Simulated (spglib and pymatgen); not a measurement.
## ZnAs2 structure problem

```
ZnAs2
1.0
    9.26330     0.00000     0.00000
    0.00000     7.69436     0.00000
   -1.73685     0.00000     7.83364
Zn As
8 16
Direct
  0.08179   0.74947   0.39479
  0.91821   0.25053   0.60521
  0.91821   0.24947   0.10521
  0.08179   0.75053   0.89479
  0.38906   0.10120   0.22244
  0.61094   0.89880   0.77756
  0.61094   0.60120   0.27756
  0.38906   0.39880   0.72244
  0.38522   0.42453   0.21918
  0.61478   0.57547   0.78082
  0.61478   0.92453   0.28082
  0.38522   0.07547   0.71918
  0.23798   0.01261   0.43246
  0.76202   0.98739   0.56754
  0.76202   0.51261   0.06754
  0.23798   0.48739   0.93246
  0.24340   0.49142   0.43612
  0.75660   0.50858   0.56388
  0.75660   0.99142   0.06388
  0.24340   0.00858   0.93612
  0.06672   0.25539   0.39208
  0.93328   0.74461   0.60792
  0.93328   0.75539   0.10792
  0.06672   0.24461   0.89208
```

**Question.** Compute the reciprocal basis b1, b2, b3 (a_i·b_j = 2π δ_ij).

**Answer.** rows in 1/Å:
```
0.6783  0.0000  0.1504
0.0000  0.8166  0.0000
0.0000  0.0000  0.8021
```

Zone volume 0.4443 Å⁻³.

**Question.** How many irreducible k-points remain of a Γ-centred 5×6×6 mesh, with time reversal?

**Answer.** 64 of 180.

Coordinates from mp-7262 of the Materials Project (computed, not measured). (spglib and pymatgen; tolerance 0.01 Å.)
